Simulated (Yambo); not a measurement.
BSE-type run in Yambo on CdTe (wurtzite, space group P6_3mc, No. 186), at zero momentum.

Quantum ESPRESSO step (PBE, PseudoDojo standard norm-conserving files, scalar-relativistic):
```
&CONTROL
  calculation = 'nscf'
  pseudo_dir = './pseudo'
  outdir = './out'
/
&SYSTEM
  ibrav = 0
  nat = 4
  ntyp = 2
  ecutwfc = 102.0
  ecutrho = 408.0
  occupations = 'fixed'
  force_symmorphic = .true.
  nbnd = 92
/
&ELECTRONS
  conv_thr = 4e-09
  diago_full_acc = .true.
  diago_thr_init = 1e-08
/
ATOMIC_SPECIES
Cd 112.4140 Cd.upf
Te 127.6000 Te.upf
CELL_PARAMETERS angstrom
  4.582678664758   0.000000000000   0.000000000000
 -2.291339332379   3.968716141061   0.000000000000
  0.000000000000   0.000000000000   7.514403218000
ATOMIC_POSITIONS crystal
Cd   0.333333333000   0.666666667000   0.000307622800
Cd   0.666666666333   0.333333333667   0.500307622800
Te   0.333333333000   0.666666667000   0.374692377200
Te   0.666666666333   0.333333333667   0.874692377200
K_POINTS automatic
6 6 4 0 0 0
```

Yambo input:
```
rim_cut
optics
bse
bss
dipoles
em1s
RandQpts= 1000000
RandGvec= 1 Ry
FFTGvecs= 40 Ry
Chimod= "HARTREE"
BSKmod= "SEX"
BSEmod= "resonant"
BSSmod= "hs"
BSENGexx= 15 Ry
BSENGBlk= 4 Ry
% KfnQP_E
 0.826 | 1.0 | 1.0 |
%
% BSEQptR
 1 | 1 |
%
% BSEBands
 31 | 45 |
%
% BEnRange
 0.0 | 9.7 | eV
%
% BDmRange
 0.15 | 0.15 | eV
%
BEnSteps= 194
% BLongDir
 1.0 | 0.0 | 0.0 |
%
BSHayTrs= -0.02
BSSNEig= 24
WRbsWF
% BndsRnXs
 9 | 88 |
%
NGsBlkXs= 4 Ry
% LongDrXs
 1.0 | 1.0 | 1.0 |
%
```

From the report:

The dimension is k points × valence × conduction bands = 144 × 6 × 9 = 7776.
```
   [SLEPC] Approach                          : Krylov-Schur
   [SLEPC] Number of requested eigenvalues   :  24
   [SLEPC] Number of eigenvalues        [NEV]:  24
    [K] Dimension                                    :   7776
    [K] Bands                                        :   31   45
    [K] Exchange res                                 : yes
    [K] Correlation res                              : yes
    [K] W interaction is bare                        : no
    [K] RL vectors exchange                          :   941
    [K] RL vectors correlation                       :  147
    [W] Matrix size                                  :  147
    [W] Bands                                        :    9   88
    [W] Coulomb Cutoff                               : none
    [W] Hxc Kernel                                   : HARTREE
```

Bands and orbitals come from the standard potentials; the scissor and the G0W0 gaps come from a run at the same geometry on the stringent ones, which hold whole semicore shells in the valence.

Spin-orbit coupling is not included.

Geometry relaxed with PBEsol.

This is not the ordinary phase of the substance; no match was found in the copy of COD used, and its stability was not checked.
